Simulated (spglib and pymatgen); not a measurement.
```cif
data_P6Sm2Zn6
_chemical_formula_sum 'Sm2 Zn6 P6'
_space_group_name_H-M_alt 'P63/mmc'
_space_group_IT_number 194
_space_group_name_Hall '-P 6c 2c'
_cell_length_a 4.00104
_cell_length_b 4.00104
_cell_length_c 19.92394
_cell_angle_alpha 90.000
_cell_angle_beta 90.000
_cell_angle_gamma 120.000
loop_
_atom_site_label
_atom_site_type_symbol
_atom_site_symmetry_multiplicity
_atom_site_Wyckoff_symbol
_atom_site_fract_x
_atom_site_fract_y
_atom_site_fract_z
_atom_site_occupancy
Sm1 Sm 2 a 0.00000 0.00000 0.00000 1
Zn1 Zn 2 d 0.66667 0.33333 0.25000 1
Zn2 Zn 4 f 0.33333 0.66667 0.12939 1
P1 P 2 c 0.33333 0.66667 0.25000 1
P2 P 4 f 0.66667 0.33333 0.08681 1
```

Q: What layers does a cut along (001) meet, and what is the surface unit cell?

A: Surface mesh 4.001 Å × 4.001 Å, angle 120.0°, area 13.86 Å². The stacking repeats (up to a lateral shift) every 19.924 Å. Layers (atoms within 0.1 Å grouped), per mesh:

| layer | height (Å) | atoms | gap to next (Å) |
|---|---|---|---|
| 1 | 0.00 | Zn | 0.85 |
| 2 | 0.85 | P | 1.73 |
| 3 | 2.58 | Sm | 1.73 |
| 4 | 4.31 | P | 0.85 |
| 5 | 5.16 | Zn | 2.40 |
| 6 | 7.56 | P Zn | 2.40 |
| 7 | 9.96 | Zn | 0.85 |
| 8 | 10.81 | P | 1.73 |
| 9 | 12.54 | Sm | 1.73 |
| 10 | 14.27 | P | 0.85 |
| 11 | 15.12 | Zn | 2.40 |
| 12 | 17.52 | P Zn | 2.40 |

The structure is the DFT-relaxed one (GGA, GGA+U or r2SCAN) of Materials Project entry mp-15109. (spglib and pymatgen; tolerance 0.01 Å.)
